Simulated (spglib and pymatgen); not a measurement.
# Na₃Cd: one structure

Consider the following.

```cif
data_CdNa3
_chemical_formula_sum 'Na3 Cd1'
_space_group_name_H-M_alt 'P 1'
_space_group_IT_number 1
_cell_length_a 5.48183
_cell_length_b 5.48183
_cell_length_c 5.48183
_cell_angle_alpha 60.000
_cell_angle_beta 60.000
_cell_angle_gamma 60.000
loop_
_space_group_symop_operation_xyz
  'x, y, z'
loop_
_atom_site_label
_atom_site_type_symbol
_atom_site_fract_x
_atom_site_fract_y
_atom_site_fract_z
_atom_site_occupancy
Na1 Na 0.25000 0.25000 0.25000 1
Na2 Na 0.75000 0.75000 0.75000 1
Na3 Na 0.50000 0.50000 0.50000 1
Cd1 Cd 0.00000 0.00000 0.00000 1
```

Problem. Determine the space group and list the independent atoms.

Solution. Cubic, point group m-3m, Pearson symbol cF16; the primitive cell holds 4 atoms. Sites, in one of the equivalent choices of origin:

Space group Fm-3m (No. 225); a = b = c = 7.7525 Å, α = β = γ = 90.00°

```json
[
 {"atom": "Na", "site": "8c", "symmetry": "-43m", "x": "0.2500", "y": "0.2500", "z": "0.2500"},
 {"atom": "Na", "site": "4b", "symmetry": "m-3m", "x": "0.5000", "y": "0.5000", "z": "0.5000"},
 {"atom": "Cd", "site": "4a", "symmetry": "m-3m", "x": "0.0000", "y": "0.0000", "z": "0.0000"}
]
```

Structure: Materials Project mp-1186024, relaxed with DFT. By spglib and pymatgen, symprec 0.01 Å.
